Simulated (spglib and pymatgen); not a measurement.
## Sr₂BN₂Cl in Pnma

Space group Pnma (No. 62); a = 12.5395 Å, b = 4.2034 Å, c = 9.2810 Å, α = β = γ = 90.00°

```
atom  site  symmetry       x       y       z
----  ----  --------  ------  ------  ------
Sr      4c       .m.  0.0879  0.2500  0.6165
Sr      4c       .m.  0.1709  0.2500  0.0598
B       4c       .m.  0.1663  0.7500  0.3281
N       4c       .m.  0.2145  0.7500  0.1988
N       4c       .m.  0.1226  0.7500  0.4619
Cl      4c       .m.  0.4383  0.2500  0.3551
```

Generate every atomic position in the conventional cell.

24 atoms, in fractional coordinates:

```json
[
 {"atom": "Sr", "x": "0.0879", "y": "0.2500", "z": "0.6165"},
 {"atom": "Sr", "x": "0.4121", "y": "0.7500", "z": "0.1165"},
 {"atom": "Sr", "x": "0.5879", "y": "0.2500", "z": "0.8835"},
 {"atom": "Sr", "x": "0.9121", "y": "0.7500", "z": "0.3835"},
 {"atom": "Sr", "x": "0.1709", "y": "0.2500", "z": "0.0598"},
 {"atom": "Sr", "x": "0.3291", "y": "0.7500", "z": "0.5598"},
 {"atom": "Sr", "x": "0.6709", "y": "0.2500", "z": "0.4402"},
 {"atom": "Sr", "x": "0.8291", "y": "0.7500", "z": "0.9402"},
 {"atom": "B", "x": "0.1663", "y": "0.7500", "z": "0.3281"},
 {"atom": "B", "x": "0.3337", "y": "0.2500", "z": "0.8281"},
 {"atom": "B", "x": "0.6663", "y": "0.7500", "z": "0.1719"},
 {"atom": "B", "x": "0.8337", "y": "0.2500", "z": "0.6719"},
 {"atom": "N", "x": "0.2145", "y": "0.7500", "z": "0.1988"},
 {"atom": "N", "x": "0.2855", "y": "0.2500", "z": "0.6988"},
 {"atom": "N", "x": "0.7145", "y": "0.7500", "z": "0.3012"},
 {"atom": "N", "x": "0.7855", "y": "0.2500", "z": "0.8012"},
 {"atom": "N", "x": "0.1226", "y": "0.7500", "z": "0.4619"},
 {"atom": "N", "x": "0.3774", "y": "0.2500", "z": "0.9619"},
 {"atom": "N", "x": "0.6226", "y": "0.7500", "z": "0.0381"},
 {"atom": "N", "x": "0.8774", "y": "0.2500", "z": "0.5381"},
 {"atom": "Cl", "x": "0.0617", "y": "0.7500", "z": "0.8551"},
 {"atom": "Cl", "x": "0.4383", "y": "0.2500", "z": "0.3551"},
 {"atom": "Cl", "x": "0.5617", "y": "0.7500", "z": "0.6449"},
 {"atom": "Cl", "x": "0.9383", "y": "0.2500", "z": "0.1449"}
]
```

Coordinates from mp-23131 of the Materials Project (computed, not measured). (spglib and pymatgen; tolerance 0.01 Å.)
